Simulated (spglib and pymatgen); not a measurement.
**Sc₃(SiNi)₄ structure problem**

```
CELL_PARAMETERS angstrom
     -1.92915     3.23984     6.34543
      1.92915    -3.23984     6.34543
      1.92915     3.23984    -6.34543
ATOMIC_POSITIONS crystal
  Sc 0.50000 0.00000 0.50000
  Sc 0.87335 0.87335 0.00000
  Sc 0.12665 0.12665 0.00000
  Si 0.28035 0.78035 0.50000
  Si 0.71965 0.21965 0.50000
  Si 0.18782 0.50000 0.68782
  Si 0.81218 0.50000 0.31218
  Ni 0.87134 0.67503 0.19631
  Ni 0.12866 0.32497 0.80369
  Ni 0.47872 0.67503 0.80369
  Ni 0.52128 0.32497 0.19631
```

### Question
Write the same structure as an XYZ file.

### Answer

```xyz
11
Lattice="-1.9291 3.2398 6.3454 1.9291 -3.2398 6.3454 1.9291 3.2398 -6.3454" Properties=species:S:1:pos:R:3 pbc="T T T"
Sc     0.0000     3.2398     0.0000
Sc     0.0000     0.0000    11.0836
Sc     0.0000     0.0000     1.6073
Si     1.9291     0.0000     3.5579
Si     0.0000     3.2398     2.7875
Si     1.9291     1.2170     0.0000
Si     0.0000     2.0228     6.3454
Ni     0.0000     1.2720     8.5667
Ni     1.9291     1.9678    -2.2213
Ni     1.9291     1.9678     2.2213
Ni     0.0000     1.2720     4.1241
```

The structure is the DFT-relaxed one (GGA, GGA+U or r2SCAN) of Materials Project entry mp-1103076. Worked out with spglib and pymatgen to 0.01 Å.
